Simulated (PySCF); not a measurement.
Gas-phase reaction: Mo2O6 + 6 F2 ⇌ 2 MoF6 + 2 O3

Computed with PySCF and rigid-rotor harmonic-oscillator thermochemistry at 1 bar. † marks an energy on the PBE0/def2-TZVP geometry and frequencies. CCSD(T) freezes the core. All species are closed-shell singlets. B3LYP is the form with VWN-RPA correlation. Mo: scalar-relativistic def2 core potential, no spin-orbit coupling. CCSD(T) isn't extrapolated to the basis-set limit. The harmonic model lacks anharmonicity and excited electronic states, which grow with temperature; levels with a mode under 35 cm⁻¹ are left out. Strong static correlation: O3. Soft modes under 120 cm⁻¹ make the harmonic entropy rough for Mo2O6, MoF6. Warning, large T1 diagnostic: Mo2O6, MoF6, O3 (CCSD(T)/def2-SVP†).

ΔH° and ΔS° at 298 K: B3LYP/def2-TZVP† -1746 kJ, -419 J/K; CCSD(T)/def2-SVP† -1594 kJ, -419 J/K; HF/def2-TZVP† -1588 kJ, -419 J/K; PBE0/def2-SVP† -1851 kJ, -419 J/K; LDA/def2-TZVP† -2032 kJ, -419 J/K.

With the heat capacities included, give log10 K (1 bar) at 500, 600, 1200, 1400, 1800 K from B3LYP/def2-TZVP†, CCSD(T)/def2-SVP†, HF/def2-TZVP†, PBE0/def2-SVP†, LDA/def2-TZVP†.


```tsv
T (K)	B3LYP/def2-TZVP†	CCSD(T)/def2-SVP†	HF/def2-TZVP†	PBE0/def2-SVP†	LDA/def2-TZVP†
500	160.6	144.8	144.1	171.5	190.5
600	130.3	117.1	116.5	139.4	155.2
1200	54.7	48.1	47.8	59.2	67.1
1400	44.0	38.3	38.1	47.9	54.6
1800	29.7	25.3	25.1	32.7	38.0
```
